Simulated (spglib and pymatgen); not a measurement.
Space group Immm (No. 71); a = 4.2255 Å, b = 9.8935 Å, c = 12.3141 Å, α = 90.00°, β = 90.00°, γ = 90.00°

| atom | site | symmetry | x | y | z |
|---|---|---|---|---|---|
| Dy | 2c | mmm | 0.0000 | 0.0000 | 0.5000 |
| Dy | 4i | mm2 | 0.0000 | 0.0000 | 0.1706 |
| Ga | 8l | m.. | 0.0000 | 0.2843 | 0.3764 |
| Ga | 8l | m.. | 0.0000 | 0.3711 | 0.1675 |
| Rh | 2b | mmm | 0.5000 | 0.0000 | 0.0000 |
| Rh | 4g | m2m | 0.0000 | 0.2184 | 0.0000 |

Problem. Decompose the zone-centre vibrations into irreducible representations and say which are IR or Raman active.

Solution. Point group mmm, 14 atoms in the primitive cell, 42 modes. Γ = 6Ag + 3B1g + 3B2g + 6B3g + 2Au + 8B1u + 8B2u + 6B3u. Acoustic: B1u + B2u + B3u. IR active: 7B1u + 7B2u + 5B3u. Raman active: 6Ag + 3B1g + 3B2g + 6B3g. Silent: 2Au. (Labels as in phonopy's character tables, standard setting.)

Structure: Materials Project mp-1104487, relaxed with DFT. Analysis: spglib and pymatgen, 0.01 Å.
